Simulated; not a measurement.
# C on Ni(111): change of the work function

Aim: the work function of Ni(111) at several coverages of C (fcc site), and the dipole that each adsorbate carries.

Method: plane-wave DFT, PBE, built-in PAW.

**1. Starting point**

The cell holds 4 atoms: 4 Ni. Cell: a = 2.489 Å, b = 2.489 Å, c = 24.097 Å, α = 90.0°, β = 90.0°, γ = 60.0°. Vacuum lies along c.

**2. The clean slab**

The bare slab comes first, as the zero from which every change is counted. The two lowest layers are held at bulk places and the upper ones relax. The dipole correction removes the false field that a one-sided slab makes across the periodic vacuum, so each face gets a flat vacuum level of its own.

Contents of input.yaml:

```yaml
crystal:
  lattice:
    - [2.4890158698, 0.0, 0.0]
    - [1.2445079349, 2.1555509736, 0.0]
    - [0.0, 0.0, 24.0968188426]
  atoms:
    - { symbol: Ni, position: [0.0, 0.0, 0.3734932839], spin: 0.7 }
    - { symbol: Ni, position: [0.3333333333, 0.3333333333, 0.4578310946], spin: 0.7 }
    - { symbol: Ni, position: [0.6666666667, 0.6666666667, 0.5421689054], spin: 0.7 }
    - { symbol: Ni, position: [0.0, 0.0, 0.6265067161], spin: 0.7 }
magnetization:
  spin_polarized: true
kpoints:
  mp_grid: { grid: [12, 12, 1] }
hamiltonian:
  xc: pbe
scf:
  occupations: { method: fermi_dirac, width: 0.1 }
  convergence: { dr2_threshold: 1.0e-08 }
efield:
  axis: 3
  dipole_correction: true
  ramp_position: 0.97
  ramp_width: 0.06
relax:
  f_tol: 0.02
  max_steps: 60
  constraints: [{ sites: [0, 1] }]
output:
  write_potential: true
  write_density: true
  volumetric_format: npy
```

Launch:

```console
$ dft run input.yaml --threads 4 --pin off --max-ram 16384MiB --backend cpu --events-out ev --progress --plain --runs-dir out
```

Numbers of over 12 decimals in the logs are rounded to 6 here.

The log of the run:

```text
Engine: dft, aarch64-unknown-linux-gnu
Pseudopotentials: kind: paw
Pseudopotential: Ni, paw, valence charge 18, recommended cutoff 420 eV (normal), Ni.paw
Functional definition: PBE
  parameter kappa = 0.804
  parameter beta = 0.066725
  exchange = pbe_x(kappa = kappa, mu = beta*pi^2/3)
  correlation = pbe_c(beta = beta)
Crystal: 4 atoms, lattice volume = 129.284 Å³
Basis set: ecut = 420 eV, 2439 PW (Γ), exchange–correlation on 36×36×324 points (8 copies of the dense FFT grid, shifted against one another)
Bands: 45, of which v1, the nominal top of the filled ones, is band 36 counted from 1 (35 counted from 0)
Symmetry: 6 space group operations
k-points: 19 of 144 (time reversal used)
Non-local potential: Ni, projectors of the file, l = 0: 3, l = 1: 2, l = 2: 3, l = 3: 1
PAW form: soft (Blöchl's): semilocal exchange-correlation on the pseudo side does not see the compensation charge
PAW one-centre angular grid: Ni, 590 points (default); XC on 64 Gauss nodes
Initial density: superposition of atomic densities (neutral atoms: chi_scale 0, normalization atom)
Starting moments: Σ|m| = 2.8 μB on 4 of 4 sites
Initial wavefunctions: pseudopotential atomic-orbital guess
Functional: x = pbe(κ = 0.804, μ = 0.219515), c = pbe(β = 0.066725)
SCF iter   1: F=—  HF=-23353.905145 eV  |F-HF|=—  |Δ(HF+E_count)|=         —  Δρ=2.86e-2 (↑1.12e-2 ↓2.86e-2)  dr2=2.62e0  dr2_m=2.76e-1  M=2.997 μB ∫|m|=3.146 μB  β_m=1.00  ethr=3.10e-3  p=0.000 e·Å  D=3.58e-13 V/Å  ΔV_dip=-0.00 eV  dr2_dipole=4.80e-7  V_vac-E_F(+/−)=7.25/7.25 eV  ⟨swp⟩=10.9  Hψ=8806  notcnv=0  defer=16
Mixer restart at iter 1: flushing history
efield: sawtooth ramp at fractional position 0.9700 (set: `efield.ramp_position`, or a place that a band, a saddle search or an elastic batch's reference lends), width 0.0600; the density the first Hamiltonian is built on has a dipole p = 0.000 e·Å; the dipole correction subtracts the counter field D = 3.58e-13 V/Å, which shifts the + side's vacuum level by -0.00 eV against the − side's; the planar-averaged density in the ramp window peaks in size at 7.6e-6 e/Å³
preconditioner: auto → LDOS  [metal: Δε(μ)=0.005 eV  Ē_g=7.174 eV  σ=0.100 eV  W_gap=0.01  n_scr=18 (ndim 8)  ℏωp=20.7 eV  f_vac=0.604  D(μ)=7.90/eV (n_scr^D=102)]
spin=Collinear: LDOS preconditioning applied to the charge; magnetization (m = ρ↑ − ρ↓) channel mixes plain (no charge-response kernel on spin).
SCF iter   2: F=—  HF=-23354.537091 eV  |F-HF|=—  |Δ(HF+E_count)|=   6.32e-1  Δρ=1.21e-2 (↑1.21e-2 ↓9.37e-3)  dr2=4.70e-1  dr2_m=6.08e-3  M=2.950 μB ∫|m|=3.239 μB  β_m=0.32  ethr=3.10e-3  p=-0.000 e·Å  D=-1.18e-5 V/Å  ΔV_dip=0.00 eV  dr2_dipole=1.68e-7  V_vac-E_F(+/−)=6.45/6.45 eV  ⟨swp⟩=2.3  Hψ=2954  notcnv=0  defer=39
density mixer auto → msr1: a metal under ldos (density of states about μ 3.85 of a free-electron gas's, 18 screened modes)
SCF iter   3: F=—  HF=-23355.900691 eV  |F-HF|=—  |Δ(HF+E_count)|=    1.36e0  Δρ=6.31e-3 (↑6.31e-3 ↓4.98e-3)  dr2=1.22e-1  dr2_m=5.55e-3  M=2.942 μB ∫|m|=3.263 μB  β_m=0.52  ethr=6.53e-4  p=-0.000 e·Å  D=-2.13e-7 V/Å  ΔV_dip=0.00 eV  dr2_dipole=6.03e-9  V_vac-E_F(+/−)=6.01/6.01 eV  ⟨swp⟩=3.0  Hψ=2841  notcnv=0  defer=40
SCF iter   4: F=—  HF=-23357.393574 eV  |F-HF|=—  |Δ(HF+E_count)|=         —  Δρ=6.98e-3 (↑4.12e-3 ↓6.98e-3)  dr2=1.03e-1  dr2_m=3.75e-3  M=2.826 μB ∫|m|=3.215 μB  β_m=0.52  ethr=1.70e-4  p=-0.000 e·Å  D=-2.46e-6 V/Å  ΔV_dip=0.00 eV  dr2_dipole=3.15e-9  V_vac-E_F(+/−)=5.44/5.44 eV  ⟨swp⟩=3.7  Hψ=3872  notcnv=0  defer=38
SCF iter   5: F=—  HF=-23357.642354 eV  |F-HF|=—  |Δ(HF+E_count)|=   2.49e-1  Δρ=4.88e-3 (↑1.50e-3 ↓4.88e-3)  dr2=3.19e-2  dr2_m=5.57e-3  M=2.736 μB ∫|m|=3.135 μB  β_m=0.76  ethr=1.43e-4  p=0.000 e·Å  D=1.02e-6 V/Å  ΔV_dip=-0.00 eV  dr2_dipole=4.32e-9  V_vac-E_F(+/−)=5.26/5.26 eV  ⟨swp⟩=2.4  Hψ=2763  notcnv=0  defer=40
SCF iter   6: F=—  HF=-23357.693928 eV  |F-HF|=—  |Δ(HF+E_count)|=   5.16e-2  Δρ=2.88e-3 (↑1.47e-3 ↓2.88e-3)  dr2=1.26e-2  dr2_m=1.52e-3  M=2.669 μB ∫|m|=3.070 μB  β_m=0.86  ethr=4.44e-5  p=-0.000 e·Å  D=-5.89e-6 V/Å  ΔV_dip=0.00 eV  dr2_dipole=2.14e-8  V_vac-E_F(+/−)=5.15/5.15 eV  ⟨swp⟩=2.2  Hψ=2708  notcnv=0  defer=40
SCF iter   7: F=—  HF=-23357.694448 eV  |F-HF|=—  |Δ(HF+E_count)|=   5.20e-4  Δρ=2.31e-3 (↑1.35e-3 ↓2.31e-3)  dr2=9.68e-3  dr2_m=5.46e-4  M=2.662 μB ∫|m|=3.065 μB  β_m=0.72  ethr=1.75e-5  p=0.000 e·Å  D=1.37e-5 V/Å  ΔV_dip=-0.00 eV  dr2_dipole=5.06e-8  V_vac-E_F(+/−)=5.06/5.06 eV  ⟨swp⟩=2.7  Hψ=3609  notcnv=0  defer=46
SCF iter   8: F=—  HF=-23357.693229 eV  |F-HF|=—  |Δ(HF+E_count)|=   1.22e-3  Δρ=4.06e-4 (↑1.85e-4 ↓4.06e-4)  dr2=3.64e-4  dr2_m=1.71e-5  M=2.660 μB ∫|m|=3.064 μB  β_m=0.68  ethr=1.34e-5  p=-0.000 e·Å  D=-3.62e-6 V/Å  ΔV_dip=0.00 eV  dr2_dipole=1.02e-8  V_vac-E_F(+/−)=5.09/5.09 eV  ⟨swp⟩=2.0  Hψ=2577  notcnv=0  defer=48
SCF iter   9: F=—  HF=-23357.693190 eV  |F-HF|=—  |Δ(HF+E_count)|=   3.90e-5  Δρ=1.79e-4 (↑7.00e-5 ↓1.79e-4)  dr2=3.02e-5  dr2_m=1.70e-5  M=2.661 μB ∫|m|=3.067 μB  β_m=0.69  ethr=5.05e-7  p=0.000 e·Å  D=3.89e-6 V/Å  ΔV_dip=-0.00 eV  dr2_dipole=1.53e-8  V_vac-E_F(+/−)=5.09/5.09 eV  ⟨swp⟩=3.2  Hψ=3585  notcnv=0  defer=48
SCF iter  10: F=—  HF=-23357.693186 eV  |F-HF|=—  |Δ(HF+E_count)|=   3.73e-6  Δρ=5.06e-5 (↑4.29e-5 ↓5.06e-5)  dr2=1.84e-6  dr2_m=2.32e-6  M=2.661 μB ∫|m|=3.067 μB  β_m=0.80  ethr=4.19e-8  p=-0.000 e·Å  D=-3.67e-6 V/Å  ΔV_dip=0.00 eV  dr2_dipole=5.53e-9  V_vac-E_F(+/−)=5.08/5.08 eV  ⟨swp⟩=2.1  Hψ=2621  notcnv=0  defer=48
SCF iter  11: F=—  HF=-23357.693187 eV  |F-HF|=—  |Δ(HF+E_count)|=   9.70e-7  Δρ=2.05e-5 (↑1.28e-5 ↓2.05e-5)  dr2=6.07e-7  dr2_m=1.91e-7  M=2.661 μB ∫|m|=3.067 μB  β_m=0.87  ethr=2.55e-9  p=0.000 e·Å  D=7.88e-6 V/Å  ΔV_dip=-0.00 eV  dr2_dipole=2.87e-8  V_vac-E_F(+/−)=5.08/5.08 eV  ⟨swp⟩=2.1  Hψ=2535  notcnv=0  defer=48
SCF iter  12: F=—  HF=-23357.693187 eV  |F-HF|=—  |Δ(HF+E_count)|=   2.51e-7  Δρ=1.80e-5 (↑1.51e-5 ↓1.80e-5)  dr2=9.33e-7  dr2_m=1.72e-8  M=2.661 μB ∫|m|=3.067 μB  β_m=0.65  ethr=8.43e-10  p=-0.000 e·Å  D=-1.24e-5 V/Å  ΔV_dip=0.00 eV  dr2_dipole=7.47e-8  V_vac-E_F(+/−)=5.08/5.08 eV  ⟨swp⟩=2.5  Hψ=3401  notcnv=0  defer=48
SCF iter  13: F=—  HF=-23357.693187 eV  |F-HF|=—  |Δ(HF+E_count)|=   2.13e-7  Δρ=3.08e-6 (↑2.15e-6 ↓3.08e-6)  dr2=3.91e-8  dr2_m=2.54e-9  M=2.661 μB ∫|m|=3.067 μB  β_m=0.82  ethr=8.43e-10  p=-0.000 e·Å  D=-2.09e-6 V/Å  ΔV_dip=0.00 eV  dr2_dipole=9.96e-9  V_vac-E_F(+/−)=5.08/5.08 eV  ⟨swp⟩=2.1  Hψ=2507  notcnv=0  defer=48
[...]
density mixer auto → msr1: a metal under ldos (density of states about μ 3.54 of a free-electron gas's, 18 screened modes)
SCF iter   3: F=—  HF=-23357.695252 eV  |F-HF|=—  |Δ(HF+E_count)|=   3.47e-6  Δρ=3.61e-4 (↑3.61e-4 ↓2.26e-4)  dr2=1.98e-4  dr2_m=3.76e-5  M=2.664 μB ∫|m|=3.069 μB  β_m=0.44  ethr=1.15e-6  p=0.001 e·Å  D=1.05e-3 V/Å  ΔV_dip=-0.03 eV  dr2_dipole=3.96e-5  V_vac-E_F(+/−)=5.05/5.08 eV  ⟨swp⟩=1.8  Hψ=2163  notcnv=0  defer=48
SCF iter   4: F=—  HF=-23357.695307 eV  |F-HF|=—  |Δ(HF+E_count)|=   5.46e-5  Δρ=1.71e-4 (↑1.71e-4 ↓1.57e-4)  dr2=3.30e-5  dr2_m=2.06e-5  M=2.663 μB ∫|m|=3.067 μB  β_m=0.46  ethr=2.74e-7  p=0.001 e·Å  D=8.26e-4 V/Å  ΔV_dip=-0.02 eV  dr2_dipole=2.43e-8  V_vac-E_F(+/−)=5.06/5.08 eV  ⟨swp⟩=1.5  Hψ=1921  notcnv=0  defer=48
SCF iter   5: F=—  HF=-23357.695322 eV  |F-HF|=—  |Δ(HF+E_count)|=   1.50e-5  Δρ=7.39e-5 (↑5.22e-5 ↓7.39e-5)  dr2=5.11e-6  dr2_m=4.02e-6  M=2.662 μB ∫|m|=3.067 μB  β_m=0.61  ethr=4.58e-8  p=0.000 e·Å  D=6.00e-4 V/Å  ΔV_dip=-0.01 eV  dr2_dipole=8.35e-7  V_vac-E_F(+/−)=5.07/5.08 eV  ⟨swp⟩=2.1  Hψ=2952  notcnv=0  defer=48
SCF iter   6: F=—  HF=-23357.695328 eV  |F-HF|=—  |Δ(HF+E_count)|=   6.07e-6  Δρ=4.54e-5 (↑4.33e-5 ↓4.54e-5)  dr2=5.56e-6  dr2_m=7.72e-7  M=2.661 μB ∫|m|=3.066 μB  β_m=0.57  ethr=7.10e-9  p=0.000 e·Å  D=4.49e-4 V/Å  ΔV_dip=-0.01 eV  dr2_dipole=1.56e-7  V_vac-E_F(+/−)=5.07/5.08 eV  ⟨swp⟩=3.1  Hψ=3518  notcnv=0  defer=48
SCF iter   7: F=—  HF=-23357.695328 eV  |F-HF|=—  |Δ(HF+E_count)|=   4.70e-7  Δρ=2.52e-5 (↑2.52e-5 ↓1.49e-5)  dr2=2.59e-6  dr2_m=2.45e-7  M=2.661 μB ∫|m|=3.065 μB  β_m=0.52  ethr=7.10e-9  p=0.000 e·Å  D=3.65e-4 V/Å  ΔV_dip=-0.01 eV  dr2_dipole=9.20e-7  V_vac-E_F(+/−)=5.07/5.08 eV  ⟨swp⟩=2.1  Hψ=2796  notcnv=0  defer=48
SCF iter   8: F=—  HF=-23357.695328 eV  |F-HF|=—  |Δ(HF+E_count)|=   1.08e-7  Δρ=1.02e-5 (↑9.82e-6 ↓1.02e-5)  dr2=4.18e-8  dr2_m=1.01e-7  M=2.661 μB ∫|m|=3.065 μB  β_m=0.69  ethr=3.59e-9  p=0.000 e·Å  D=3.80e-4 V/Å  ΔV_dip=-0.01 eV  dr2_dipole=2.27e-9  V_vac-E_F(+/−)=5.07/5.08 eV  ⟨swp⟩=2.4  Hψ=2355  notcnv=0  defer=48
SCF iter   9: F=—  HF=-23357.695329 eV  |F-HF|=—  |Δ(HF+E_count)|=   1.88e-7  Δρ=4.90e-6 (↑4.07e-6 ↓4.90e-6)  dr2=1.37e-7  dr2_m=1.16e-8  M=2.660 μB ∫|m|=3.065 μB  β_m=0.62  ethr=5.81e-11  p=0.000 e·Å  D=3.76e-4 V/Å  ΔV_dip=-0.01 eV  dr2_dipole=2.33e-9  V_vac-E_F(+/−)=5.07/5.08 eV  ⟨swp⟩=3.1  Hψ=3695  notcnv=0  defer=48
SCF iter  10: F=—  HF=-23357.695329 eV  |F-HF|=—  |Δ(HF+E_count)|=   1.76e-9  Δρ=2.50e-6 (↑2.50e-6 ↓2.27e-6)  dr2=2.53e-8  dr2_m=3.14e-9  M=2.660 μB ∫|m|=3.065 μB  β_m=0.56  ethr=5.81e-11  p=0.000 e·Å  D=3.70e-4 V/Å  ΔV_dip=-0.01 eV  dr2_dipole=7.75e-9  V_vac-E_F(+/−)=5.07/5.08 eV  ⟨swp⟩=2.3  Hψ=3262  notcnv=0  defer=48
SCF iter  11: F=—  HF=-23357.695329 eV  |F-HF|=—  |Δ(HF+E_count)|=   3.96e-9  Δρ=1.37e-6 (↑1.37e-6 ↓1.25e-6)  dr2=3.07e-9  dr2_m=1.07e-9  M=2.660 μB ∫|m|=3.065 μB  β_m=0.56  ethr=3.52e-11  p=0.000 e·Å  D=3.74e-4 V/Å  ΔV_dip=-0.01 eV  dr2_dipole=4.12e-10  V_vac-E_F(+/−)=5.07/5.08 eV  ⟨swp⟩=2.0  Hψ=2494  notcnv=0  defer=48
SCF iter  12: F=—  HF=-23357.695329 eV  |F-HF|=—  |Δ(HF+E_count)|=  3.27e-11  Δρ=9.58e-7 (↑9.58e-7 ↓4.74e-7)  dr2=1.33e-9  dr2_m=5.63e-10  M=2.660 μB ∫|m|=3.065 μB  β_m=0.78  ethr=4.27e-12  p=0.000 e·Å  D=3.75e-4 V/Å  ΔV_dip=-0.01 eV  dr2_dipole=6.93e-11  V_vac-E_F(+/−)=5.07/5.08 eV  ⟨swp⟩=2.1  Hψ=2475  notcnv=0  defer=48
SCF iter  13: F=—  HF=-23357.695329 eV  |F-HF|=—  |Δ(HF+E_count)|=   1.54e-9  Δρ=2.68e-6 (↑4.01e-7 ↓2.68e-6)  dr2=1.69e-8  dr2_m=1.71e-9  M=2.660 μB ∫|m|=3.065 μB  β_m=0.89  ethr=1.84e-12  p=0.000 e·Å  D=3.77e-4 V/Å  ΔV_dip=-0.01 eV  dr2_dipole=1.12e-11  V_vac-E_F(+/−)=5.07/5.08 eV  ⟨swp⟩=2.0  Hψ=2430  notcnv=0  defer=48
SCF iter  14: F=-23357.695329 eV  HF=-23357.695329 eV  |F-HF|=3.15e-9  |Δ(HF+E_count)|=  7.89e-10  Δρ=9.53e-7 (↑4.16e-7 ↓9.53e-7)  dr2=3.21e-9  dr2_m=1.09e-10  M=2.660 μB ∫|m|=3.065 μB  ethr=1.84e-12  p=0.000 e·Å  D=3.78e-4 V/Å  ΔV_dip=-0.01 eV  dr2_dipole=6.19e-10  V_vac-E_F(+/−)=5.07/5.08 eV  ⟨swp⟩=6.3  Hψ=10600  notcnv=0
SCF 3 converged in 14 iterations: F = -23357.695329 eV  dr2 = 3.21e-9
relax step   3: F+E_penalty+E_count = -23357.69532856 eV  Δ(F+E_penalty+E_count) = -7.170e-4 eV  max|allowed force component| = 2.492e-3 eV/Å  Δτ_max = 0.0193 Å  (14 SCF iters, accepted)
NSCF: frozen V_eff on 19 k-points
the band table was solved once a step of the walk had ended and its energy, with any forces and stress, was formed, with the checks that follow a solve (9208 applications of the Hamiltonian). They found nothing against the state; the energy, forces and stress were not computed again (output.eigenvalues in the input reference)
WARN: The output density's exchange-correlation potential varies sharply where the density is thin. Do not read a vacuum level from v_tot or v_xc, or from such a field of the output density. On a cell that repeats whose density bears no net charge and no dipole along the vacuum's axis use v_es (v_loc + v_h of the components); under efield.dipole_correction with no amplitude use v_es + v_field, which holds any externa [...]
SCF converged after 14 iterations
Magnetization: 2.6604 μB (37.3302 up, 34.6698 down)
Absolute magnetization: 3.0681 μB (∫|ρ↑−ρ↓|, with the PAW one-centre terms)
Spin contamination: 0.0397 ħ² per cell (⟨S²⟩ above its minimum at these occupations)
Per-site moments (μB) at R_I (Å): [(0.697093, 1.026719), (0.715500, 1.024444), (0.716982, 1.017614), (0.700574, 1.017614)]
Free energy (F): -23357.695329 eV
Harris-Foulkes:  -23357.695329 eV  (|F-HF|=3.15e-9)
Internal energy: -23357.459514 eV  (E = F + TS)
E sigma→0 (E₀):  -23357.577421 eV
Entropy (-TS):   -0.235815 eV (-58.954 meV/atom)
Fermi energy:    2.806611 eV
Dipole field:    D = 0.000420 V/Å  (p = 0.000300 e·Å, saw-weighted, corrected)
Work function:   Φ+ = 5.0720 eV   Φ− = 5.0821 eV
Levels:          The Fermi level and band energies are counted from a zero that moves with the ramp; work functions are not
--- Per-component energies (eV) ---
  E_band       = -2233.047890
  E_kinetic    = 1126.070206
  E_local      = -172553.846970  (includes V_loc(G=0)·N_el)
  E_nonlocal   = 2547.333296
  E_hartree    = 84594.354199
  E_xc         = -336.334423
  E_vxc        = -433.429848  (∫ρ·V_xc dr)
  E_paw        = -6522.740071  (= ΣΔE_a)
  E_vpaw       = -2107.890488  (= ΣTr[D̂ρ^β])
  E_aug_tail   = 0.002094  (compensation charges beyond the density's cutoff)
  E_efield     = 0.000000  (sawtooth field / dipole correction)
  E_vefield    = 0.000307  (∫n·V_field dr)
  E_ewald      = 67787.702154
  E_smearing   = -0.235815  (= −TS)
  E_closure    = -0.000000  (closes the sum)
  Σ components = -23357.695329   (vs F -23357.695329, Δ=0.00e0)
--- Forces (eV/Å), atoms counted from 1 ---
  atom   1  Ni    -0.00000000    -0.00000000     0.14360102
  atom   2  Ni    -0.00000000     0.00000000    -0.14452175
  atom   3  Ni     0.00000000    -0.00000000    -0.00158484
  atom   4  Ni     0.00000000     0.00000000     0.00249224
  max |Σ_I F_I| component: 1.33e-5 eV/Å
--- Band table (eV; the first three rows and the last of 38) ---
  k-point 0 ↑: bands = [... 32 lower, 1.4980, 1.6464, 1.6464, 2.0208, 2.0208, 2.1301, 2.1788, 2.1788, ... 5 higher]
  k-point 1 ↑: bands = [... 32 lower, 1.4402, 1.5080, 1.6627, 1.6938, 1.8504, 2.0182, 2.1827, 2.7997, ... 5 higher]
  k-point 2 ↑: bands = [... 32 lower, 1.2167, 1.3936, 1.5035, 1.6730, 2.0108, 2.1822, 2.1914, 3.6577, ... 5 higher]
  k-point 18 ↓: bands = [... 32 lower, 2.7441, 2.8850, 2.8850, 2.8927, 7.8453, 8.0826, 8.0958, 8.8517, ... 5 higher]
--- Relaxed structure (3 steps of the walk, 3 accepted, 0 SCFs on fresh bases) ---
  F+E_penalty+E_count = -23357.69532856 eV   max|allowed force component| = 2.492e-3 eV/Å
  atoms:
    - { symbol: Ni, position: [0.0, 0.0, 0.373493] }
    - { symbol: Ni, position: [0.333333, 0.333333, 0.4578310946] }
    - { symbol: Ni, position: [0.666667, 0.666667, 0.541888] }
    - { symbol: Ni, position: [0, 0.0, 0.625102] }
```

The job ended after 31 s (4 threads of Arm Neoverse V1, shared host; peak memory 0.53 GiB).

Step by step:

```
step  energy less that of the first step (eV)  largest force component (eV/Å)
   1                                   0.0000                          0.1468
   2                                  -0.0014                          0.0868
   3                                  -0.0021                          0.0025
```

The run keeps the 6 symmetry operations that it works with, so distortions that break them were not tested.

The atoms that moved most (Å):

```
atom     dx     dy      dz  length
 Ni4  0.000  0.000  -0.034   0.034
 Ni3  0.000  0.000  -0.007   0.007
```

The relaxed structure:

```xyz
4
Lattice="2.4890 0.0000 0.0000 1.2445 2.1556 0.0000 0.0000 0.0000 24.0968" Properties=species:S:1:pos:R:3
Ni    0.0000    0.0000    9.0000
Ni    1.2445    0.7185   11.0323
Ni    2.4890    1.4370   13.0578
Ni    0.0000    0.0000   15.0630
```

This step gave:

- energy at zero smearing: -23357.5774 eV
- total moment: 2.660 μB
- site moments: 0.6971, 0.7155, 0.7170, 0.7006 μB
- work function, upper face: 5.072 eV
- dipole along the normal: 3.00e-4 e·Å

Running mean over 2.032 Å of the planar mean; the ramp of the sawtooth is left out. The electron's electrostatic potential energy less the Fermi level by z:

```
z (Å)  electron's electrostatic potential energy less the Fermi level (eV)
  3.0                                                                 5.08
  3.5                                                                 5.08
  4.0                                                                 5.08
  4.5                                                                 5.08
  5.0                                                                 5.08
  5.5                                                                 5.07
  6.0                                                                 5.03
  6.5                                                                 4.90
  7.0                                                                 4.40
  7.5                                                                 2.24
  8.0                                                                -3.19
  8.5                                                                -8.38
  9.0                                                                -10.0
  9.5                                                                -10.3
 10.0                                                                -10.3
 10.5                                                                -10.4
 11.0                                                                -10.4
 11.5                                                                -10.4
 12.0                                                                -10.5
 12.5                                                                -10.5
 13.0                                                                -10.4
 13.5                                                                -10.5
 14.0                                                                -10.6
 14.5                                                                -10.5
 15.0                                                                -10.2
 15.5                                                                -8.78
 16.0                                                                -3.97
 16.5                                                                 1.74
 17.0                                                                 4.26
 17.5                                                                 4.85
 18.0                                                                 5.01
 18.5                                                                 5.06
 19.0                                                                 5.07
 19.5                                                                 5.07
 20.0                                                                 5.07
 20.5                                                                 5.07
 21.0                                                                 5.07
```

Site moment by atom:

```
atom  site moment (μB)
 Ni1             0.697
 Ni2             0.716
 Ni3             0.717
 Ni4             0.701
```

The relaxation took 3 steps and lowered the energy by 0.0021 eV; the largest force on the free atoms ends at 0.0025 eV/Å.

The work function of the upper face is 5.07 eV.

[end of part 1 of 4]

[Logs are printed without paths, hosts, clocks, repeated set-up lines and the standing remarks that a program may print on its own settings, such as how far it seeks lower states.]

[Hosts, paths, dates, database ids (printed as entryN), source tags and the programs' standing remarks are cut or masked in the printed files.]

[Maps of the electrostatic potential energy from the program leave out the sawtooth potential of an applied field or a dipole correction, so their vacuum need not be flat; planar profiles and work functions include it.]
